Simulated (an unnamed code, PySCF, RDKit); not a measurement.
Constitutional and geometric isomers with formula C3H4O. Isolated molecules, 0 K electronic values unless said otherwise. One relaxed conformer stands for each flexible species; it need not be the lowest. Strings in code marks are SMILES.

Quantity: electronic energy of isomers of C3H4O relative to `C=CC=O` (C–C–C–O torsion 180°), in eV. The restricted reference of `C=C=CO`, `C=CC=O` and `CC1=CO1` is unstable towards unrestricted orbitals. Force-field values (RDKit) are differences of steric energies, which aren't made for comparing isomers with other bonds.

Level 1: frozen-core CCSD(T)/cc-pVTZ // B3LYP-D3(BJ)/def2-TZVP (unnamed code)
Level 2: frozen-core CCSD(T)/6-31g // B3LYP-D3(BJ)/def2-TZVP (unnamed code)
Level 3: PBE-D3(BJ)/def2-TZVP // B3LYP-D3(BJ)/def2-TZVP (PySCF)
Level 4: MMFF94, relaxed from the DFT geometry (RDKit)

```tsv
species	level 1	level 2	level 3	level 4
`CC1=CO1`	3.02	3.31	2.80	1.56
`OC1=CC1` (H–O–C–C torsion 180°)	1.90	2.52	1.73	0.429
`O=C1CC1`	0.91	1.19	0.70	0.117
`C=C=CO`	1.21	1.26	1.09	-0.279
`C#CCO`	1.25	1.32	1.40	-0.54
`C1[C@@H]2O[C@H]12`	2.52	3.42	2.28	-0.012
`CC#CO`	1.31	1.53	1.32	-0.67
`C=C1CO1`	1.34	1.92	1.14	0.176
`CC=C=O`	0.020	0.252	-0.136	-0.86
`C#COC`	1.87	2.05	1.91	-0.43
```
